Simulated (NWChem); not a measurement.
System: CH₂GaNO; SMILES O=C=[N][GaH2]

```xyz
6

Ga     0.0000     0.0000    -1.1708
H      0.0000     1.4074    -1.8378
H      0.0000    -1.4074    -1.8378
N      0.0000     0.0000     0.6580
C      0.0000     0.0000     1.8571
O      0.0000     0.0000     3.0279
```
Atoms are numbered in this order, from 1.

Results from NWChem. All runs use the structure optimised with PBE0/def2-SVP. Ions are spin-unrestricted doublets at the neutral geometry; other ion states weren't tried.

For level PBE/def2-SVP:

```yaml
vertical ionisation energy, ΔSCF (eV): 9.88
"−ε(HOMO) (eV)": 6.66
```

### Question
How do the values read with level CAM-B3LYP/def2-SVP instead?

### Answer
| Property | Value |
|---|---|
| vertical ionisation energy, ΔSCF (eV) | 10.41 |
| −ε(HOMO) (eV) | 9.32 |
